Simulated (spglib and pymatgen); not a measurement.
```cif
data_Cu8Ga4La4O28Sr8
_chemical_formula_sum 'Sr8 La4 Ga4 Cu8 O28'
_space_group_name_H-M_alt 'Ima2'
_space_group_IT_number 46
_space_group_name_Hall 'I 2 -2a'
_cell_length_a 23.32074
_cell_length_b 5.62793
_cell_length_c 5.49388
_cell_angle_alpha 90.000
_cell_angle_beta 90.000
_cell_angle_gamma 90.000
loop_
_atom_site_label
_atom_site_type_symbol
_atom_site_symmetry_multiplicity
_atom_site_Wyckoff_symbol
_atom_site_fract_x
_atom_site_fract_y
_atom_site_fract_z
_atom_site_occupancy
Sr1 Sr 8 c 0.15350 0.47980 0.00050 1
La1 La 4 a 0.00000 0.00000 0.49800 1
Ga1 Ga 4 b 0.75000 0.07030 0.02940 1
Cu1 Cu 8 c 0.07730 0.50150 0.49720 1
O1 O 4 b 0.75000 0.12460 0.37530 1
O2 O 8 c 0.57000 0.24950 0.24770 1
O3 O 8 c 0.06690 0.24810 0.24810 1
O4 O 8 c 0.17810 0.44860 0.46390 1
```

### Question
Decompose the zone-centre vibrations into irreducible representations and say which are IR or Raman active.

### Answer
Point group mm2, 26 atoms in the primitive cell, 78 modes. Γ = 20A1 + 18A2 + 19B1 + 21B2. Acoustic: A1 + B1 + B2. IR active: 19A1 + 18B1 + 20B2. Raman active: 19A1 + 18A2 + 18B1 + 20B2. Silent: none. (Labels as in phonopy's character tables, standard setting.)…

The structure is the DFT-relaxed one (GGA, GGA+U or r2SCAN) of Materials Project entry mp-541332. (spglib and pymatgen; tolerance 0.01 Å.)
